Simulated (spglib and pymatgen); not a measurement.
**RbIn4: a form to analyse**

An unreduced description of a crystal follows.

```
RbIn4
1.0
    7.80946    -3.05096    -5.58729
   -3.34531     3.63111    -0.11112
    6.89118    -0.33453     1.08465
In Rb
4 1
Direct
  0.60464   0.90966   0.83461
  0.33256   0.13758   0.47065
  0.60464   0.90966   0.33461
  0.87672   0.68174   0.69857
  0.10464   0.90966   0.08461
```

Q: Reduce this cell to its standard setting and name the space group.

A: Tetragonal, point group 4/mmm, Pearson symbol tI10; the primitive cell holds 5 atoms. Sites, in one of the equivalent choices of origin:

Space group I4/mmm (No. 139); a = 4.938 Å, b = 4.938 Å, c = 12.735 Å, α = 90.00°, β = 90.00°, γ = 90.00°

| atom | site | symmetry | x | y | z |
|---|---|---|---|---|---|
| Rb | 2a | 4/mmm | 0.0000 | 0.0000 | 0.0000 |
| In | 4e | 4mm | 0.0000 | 0.0000 | 0.3860 |
| In | 4d | -4m2 | 0.0000 | 0.5000 | 0.2500 |

Structure: Materials Project mp-21477, relaxed with DFT. (spglib and pymatgen; tolerance 0.01 Å.)
